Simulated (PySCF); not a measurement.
Gas-phase reaction: 5 C3H7 (i-propyl) + 2 CH3Cl → 4 C4H10 (isobutane) + CHCl2

Energies from PySCF, thermal terms from the rigid-rotor harmonic-oscillator model, ideal gas at 1 bar. † marks an energy on the PBE0/def2-TZVP geometry and frequencies; other levels use their own. MP2 freezes the core. 6-31G* has spherical d functions here. Open shells (unrestricted): C3H7 (i-propyl) (multiplicity 2), CHCl2 (multiplicity 2); the rest are closed-shell singlets. B3LYP is the form with VWN-RPA correlation. CHCl2: computed as isolated molecules; such fragments, hydroxides, amides, oligomers or adducts are transient or little studied in the gas. MP2 isn't extrapolated to the basis-set limit.

```json
[
 {"level": "B3LYP/6-31G*", "ΔH°(298 K), kJ": "___"},
 {"level": "B3LYP/def2-TZVP†", "ΔH°(298 K), kJ": "___"},
 {"level": "MP2/def2-TZVPP†", "ΔH°(298 K), kJ": "-776"},
 {"level": "PBE/def2-TZVP†", "ΔH°(298 K), kJ": "-654"},
 {"level": "PBE0/def2-SVP†", "ΔH°(298 K), kJ": "-676"},
 {"level": "r2SCAN/def2-TZVP†", "ΔH°(298 K), kJ": "-621"},
 {"level": "ωB97X-V/def2-TZVP†", "ΔH°(298 K), kJ": "___"}
]
```

**Question.** Some entries are withheld; supply them.

**Answer.** 
- B3LYP/6-31G*, ΔH°(298 K), kJ: -639
- B3LYP/def2-TZVP†, ΔH°(298 K), kJ: -612
- ωB97X-V/def2-TZVP†, ΔH°(298 K), kJ: -714
